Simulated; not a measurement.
System: ZrSeS (1T monolayer).

The cell holds 3 atoms: 1 Zr, 1 S and 1 Se. Cell: a = 3.707 Å, b = 3.707 Å, c = 29.300 Å, α = 90.0°, β = 90.0°, γ = 120.0°. Vacuum lies along c.

```
Zr S Se
1.0
     3.70730    0.00000    0.00000
    -1.85365    3.21062    0.00000
     0.00000    0.00000   29.30000
Zr S Se
1 1 1
Cartesian
  0.0000 0.0000 14.7724
  0.0000 2.1404 16.1694
  1.8537 1.0702 13.1306
```

The structure was relaxed with PBE-D3(BJ). In the band run's own cell and settings the largest force is 0.09 eV/Å. The runs that relaxed it are not among those shown. PAW set soft_2, made with PBE.

Gaps computed with an electronic-structure code without a self-energy: PBE 0.64 eV, PBE+SOC 0.53 eV and HSE06 1.34 eV.

Estimate the G0W0@PBE gap with 6×6×1 mesh, 514 empty bands, screening to 75 eV, default PAW files.

About 1.54 eV: on its mesh the run moves the gap from 0.64 eV by +0.90 eV. Among the scalar-relativistic levels given, HSE06 is nearest (−0.20 eV). Spin-orbit coupling is not in that value; its −0.11 eV at the PBE level would bring it to about 1.43 eV. Bands and cutoff are finite, so the gap is not at the basis limit. The miss can reach some tenths of an eV and take either sign; the mesh is an error of its own. The mesh in the plane is coarse for a sheet; gap and any exciton binding can still move on denser ones. The many-body steps are scalar-relativistic: spin-orbit coupling is not in them.

Measured cost of this study's runs, whether or not they are used above (ZrSeS, 3 atoms, k-mesh 6×6×1, cutoff 420 eV), all on 4 threads of Arm Neoverse V1, shared host:

| run | level | empty bands | screening cutoff | frequencies | wall time |
| --- | --- | --- | --- | --- | --- |
| SCF and bands | PBE | – | – | – | 4.9 s |
| G0W0 | PBE | 514 | 75 eV | contour deformation | 7 min |
| SCF and bands | HSE06 | – | – | – | 92 s |
| SCF and bands | PBE, spin-orbit | – | – | – | 18 s |

[Paths, hosts, dates, memory and timing lines, banners, echoed tables and standing remarks are left out of the program output.]

[Logs are printed without paths, hosts, clocks, repeated set-up lines and the standing remarks that a program may print on its own settings, such as how far it seeks lower states.]

[Runs of the session that timed out or met a known fault of the program may be left out.]

[Cells called generated may have been cut or substituted from an entry of the Crystallography Open Database or the Materials Project.]

[Hosts, paths, dates, database ids (printed as entryN), source tags and the programs' standing remarks are cut or masked in the printed files.]
